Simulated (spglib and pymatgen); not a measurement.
Space group Pmc2₁ (No. 26); a = 3.9573 Å, b = 5.9388 Å, c = 8.2677 Å, α = 90.00°, β = 90.00°, γ = 90.00°

```csv
atom,site,symmetry,x,y,z
Ce,2a,m..,0.0000,0.1355,0.6800
Nd,2b,m..,0.5000,0.3650,0.3199
Si,2a,m..,0.0000,0.3679,0.0330
Si,2b,m..,0.5000,0.1304,0.9671
```

What layers does a cut along (010) meet, and what is the surface unit cell?

Surface mesh 3.957 Å × 8.268 Å, angle 90.0°, area 32.72 Å². The stacking repeats (up to a lateral shift) every 5.939 Å. Layers (atoms within 0.1 Å grouped), per mesh:

| layer | height (Å) | atoms | gap to next (Å) |
|---|---|---|---|
| 1 | 0.01 | Si Nd | 1.39 |
| 2 | 1.40 | Ce Si | 1.58 |
| 3 | 2.97 | Si Ce | 1.39 |
| 4 | 4.36 | Nd Si | 1.59 |

The structure is the DFT-relaxed one (GGA, GGA+U or r2SCAN) of Materials Project entry mp-1226607. By spglib and pymatgen, symprec 0.01 Å.
